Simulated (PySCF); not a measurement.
Gas-phase reaction: Ge(OH)4 + GeH4 = 2 GeH2 + 4 OH

Method: PySCF energies (xtb for GFN2) plus ideal-gas RRHO corrections (1 bar). † marks an energy on the PBE0/def2-TZVP geometry and frequencies; other levels use their own. MP2 freezes the core. 6-31G* has spherical d functions here. Open shells (unrestricted): OH (multiplicity 2, electronic degeneracy 4); the rest are closed-shell singlets. GFN2 has no spin-polarisation term. Spin-orbit splitting is ignored; it lowers the true energy and changes the entropy of OH. B3LYP is the form with VWN-RPA correlation. Ge: all electrons, no relativistic terms. Ge(OH)4, GeH2: computed as isolated molecules; such fragments, hydroxides, amides, oligomers or adducts are transient or little studied in the gas. MP2 isn't extrapolated to the basis-set limit; its ΔH°(298 K) is 1633.5 kJ in def2-SVP and 1711.7 kJ in def2-TZVPP. The harmonic model lacks anharmonicity and excited electronic states, which grow with temperature; levels with a mode under 35 cm⁻¹ are left out. Internal rotation in Ge(OH)4 is treated as a harmonic vibration of one conformer, which makes the entropy rough.

| level | ΔE electronic, kJ | ΔH°(298 K), kJ | ΔS°(298 K), J/K | ΔG°(1600 K), kJ |
|---|---|---|---|---|
| B3LYP/def2-TZVP† | 1531 | 1475 | 607 | 522 |
| BLYP/def2-TZVP† | 1515 | 1459 | 607 | 506 |
| GFN2-xTB | 1903 | 1847 | 599 | 911 |
| HF/6-31G* | 1112 | 1053 | 614 | 84 |
| M06-2X/def2-TZVP† | 1684 | 1628 | 607 | 674 |
| MP2/def2-SVP† | 1690 | 1633 | 607 | 680 |
| PBE/def2-SVP | 1655 | 1601 | 605 | 653 |
| PBE/def2-TZVP† | 1624 | 1568 | 607 | 614 |
| ωB97M-V/def2-TZVP† | 1614 | 1558 | 607 | 605 |
| ωB97X-V/def2-TZVP† | 1634 | 1577 | 607 | 624 |
ΔH° is lowest at HF/6-31G* and highest at GFN2-xTB. No reference value is set beside these.
